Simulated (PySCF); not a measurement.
Gas-phase reaction: SiF2(OH)2 + 3 H → H3SiOH + OH + F2

Energies from PySCF, thermal terms from the rigid-rotor harmonic-oscillator model, ideal gas at 1 bar. † marks an energy on the PBE0/def2-TZVP geometry and frequencies; other levels use their own. 6-31G* has spherical d functions here. Open shells (unrestricted): H (multiplicity 2), OH (multiplicity 2, electronic degeneracy 4); the rest are closed-shell singlets. Spin-orbit splitting is ignored; it lowers the true energy and changes the entropy of OH. B3LYP is the form with VWN-RPA correlation. No R ln 2 is added for the mirror-image form of SiF2(OH)2. SiF2(OH)2, H3SiOH: computed as isolated molecules; such fragments, hydroxides, amides, oligomers or adducts are transient or little studied in the gas. The harmonic model lacks anharmonicity and excited electronic states, which grow with temperature; levels with a mode under 35 cm⁻¹ are left out. Internal rotation in SiF2(OH)2, H3SiOH is treated as a harmonic vibration of one conformer, which makes the entropy rough.

| level | ΔE electronic, kJ | ΔH°(298 K), kJ | ΔS°(298 K), J/K | ΔG°(2000 K), kJ |
|---|---|---|---|---|
| B3LYP/6-31G* | 463 | 494 | -28 | 622 |
| B3LYP/def2-TZVP† | 498 | 528 | -26 | 652 |
| HF/6-31G* | 599 | 634 | -30 | 769 |
| HF/def2-TZVP† | 639 | 669 | -26 | 793 |
| M06-2X/def2-TZVP† | 588 | 619 | -26 | 742 |
| PBE0/def2-SVP† | 496 | 527 | -26 | 650 |
| PBE0/def2-TZVP | 536 | 567 | -26 | 690 |
ΔH° is lowest at B3LYP/6-31G* and highest at HF/def2-TZVP†. No reference value is set beside these.
